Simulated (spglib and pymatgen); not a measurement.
## Ta: a form to analyse

Ta: tetragonal, a = 10.2244 Å, b = 10.2244 Å, c = 5.3030 Å, α = 90.00°, β = 90.00°, γ = 90.00°.

Give the spacings of the planes (-1 3 2) and (-1 -1 3) and the angle between them.

d(-1 3 2) = 2.050 Å, d(-1 -1 3) = 1.717 Å, angle between normals 46.9°; both lie in the zone [11 1 4].

Compute d for (210) and (123) and their interplanar angle.

d(210) = 4.572 Å, d(123) = 1.649 Å, angle between normals 73.2°; both lie in the zone [1 -2 1].

Compute d for (-2 3 0) and (2 2 -1) and their interplanar angle.

d(-2 3 0) = 2.836 Å, d(2 2 -1) = 2.987 Å, angle between normals 80.7°; both lie in the zone [-3 -2 -10].

Structure: Materials Project mp-569794, relaxed with DFT. (spglib and pymatgen; tolerance 0.01 Å.)
